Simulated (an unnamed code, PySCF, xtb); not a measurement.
Homolysis of single bonds, series SiH2(OH)-X. All species are isolated molecules in the gas phase. One relaxed conformer stands for each flexible species; it need not be the lowest. Strings in code marks are SMILES.

Quantity: homolytic bond dissociation enthalpy at 298 K (no spin–orbit term), in kJ/mol. Thermal and zero-point terms are GFN2-xTB rigid-rotor harmonic values (xtb).

Level 1: PBE-D3(BJ)/def2-TZVP // PBE0-D4/def2-TZVP (PySCF)
Level 2: frozen-core MP2/def2-TZVPP // PBE0-D4/def2-TZVP (unnamed code)
Level 3: B3LYP/3-21G // PBE0-D4/def2-TZVP (PySCF)
Level 4: PBE/6-31G* // PBE0-D4/def2-TZVP (PySCF)

```json
[
 {"species": "C–Si bond of `C[SiH2]O` (C–Si–O–H torsion 70°), giving `O[SiH2]` and `[CH3]`", "level 1": "377.2", "level 2": "393.4", "level 3": "374.0", "level 4": "379.9"},
 {"species": "O–Si bond of `O[SiH3]`, giving `[OH]` and `[SiH3]`", "level 1": "___", "level 2": "___", "level 3": "448.6", "level 4": "___"},
 {"species": "Si–Br bond of `O[SiH2]Br` (H–O–Si–Br torsion 59°), giving `O[SiH2]` and `[Br]`", "level 1": "423.8", "level 2": "438.3", "level 3": "343.1", "level 4": "419.1"},
 {"species": "O–Si bond of `O[SiH2]O` (H–O–Si–O torsion -66°, O–Si–O–H torsion -66°), giving `O[SiH2]` and `[OH]`", "level 1": "___", "level 2": "581.3", "level 3": "___", "level 4": "536.8"},
 {"species": "C–C bond of `CC(=O)[SiH2]O` (O–C–Si–O torsion 0°, C–Si–O–H torsion 0°), giving `O=[C][SiH2]O` (O–C–Si–O torsion 145°, C–Si–O–H torsion 45°) and `[CH3]`", "level 1": "322.3", "level 2": "330.3", "level 3": "327.6", "level 4": "336.8"},
 {"species": "C–C bond of `CC[SiH2]O` (C–C–Si–O torsion -58°, C–Si–O–H torsion -73°), giving `[CH2][SiH2]O` and `[CH3]`", "level 1": "360.5", "level 2": "___", "level 3": "365.2", "level 4": "371.6"},
 {"species": "Si–Cl bond of `O[SiH2]Cl` (H–O–Si–Cl torsion 61°), giving `O[SiH2]` and `[Cl]`", "level 1": "483.7", "level 2": "498.3", "level 3": "391.3", "level 4": "___"},
 {"species": "C–O bond of `O=C(O)[SiH2]O`, giving `O=[C][SiH2]O` (O–C–Si–O torsion 145°, C–Si–O–H torsion 45°) and `[OH]`", "level 1": "447.3", "level 2": "458.2", "level 3": "439.8", "level 4": "___"}
]
```

**Question.** Fill in the missing entries.

**Answer.** 
- O–Si bond of `O[SiH3]`, giving `[OH]` and `[SiH3]`, level 1: 503.9
- O–Si bond of `O[SiH3]`, giving `[OH]` and `[SiH3]`, level 2: 538.1
- O–Si bond of `O[SiH3]`, giving `[OH]` and `[SiH3]`, level 4: 487.8
- O–Si bond of `O[SiH2]O` (H–O–Si–O torsion -66°, O–Si–O–H torsion -66°), giving `O[SiH2]` and `[OH]`, level 1: 544.4
- O–Si bond of `O[SiH2]O` (H–O–Si–O torsion -66°, O–Si–O–H torsion -66°), giving `O[SiH2]` and `[OH]`, level 3: 510.1
- C–C bond of `CC[SiH2]O` (C–C–Si–O torsion -58°, C–Si–O–H torsion -73°), giving `[CH2][SiH2]O` and `[CH3]`, level 2: 371.8
- Si–Cl bond of `O[SiH2]Cl` (H–O–Si–Cl torsion 61°), giving `O[SiH2]` and `[Cl]`, level 4: 472.4
- C–O bond of `O=C(O)[SiH2]O`, giving `O=[C][SiH2]O` (O–C–Si–O torsion 145°, C–Si–O–H torsion 45°) and `[OH]`, level 4: 466.4
